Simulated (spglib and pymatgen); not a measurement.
Nd2MgNi2: tetragonal, a = 7.4774 Å, b = 7.4774 Å, c = 3.8670 Å, α = 90.00°, β = 90.00°, γ = 90.00°.

Compute d for (-1 2 2) and (301) and their interplanar angle.

d(-1 2 2) = 1.674 Å, d(301) = 2.095 Å, angle between normals 73.7°; both lie in the zone [2 7 -6].

Give the spacings of the planes (3 -1 -1) and (-2 3 3) and the angle between them.

d(3 -1 -1) = 2.017 Å, d(-2 3 3) = 1.095 Å, angle between normals 143.0°; both lie in the zone [0 -1 1].

Give the spacings of the planes (233) and (120) and the angle between them.

d(233) = 1.095 Å, d(120) = 3.344 Å, angle between normals 58.4°; both lie in the zone [-6 3 1].

The structure is the DFT-relaxed one (GGA, GGA+U or r2SCAN) of Materials Project entry mp-5925. (spglib and pymatgen; tolerance 0.01 Å.)
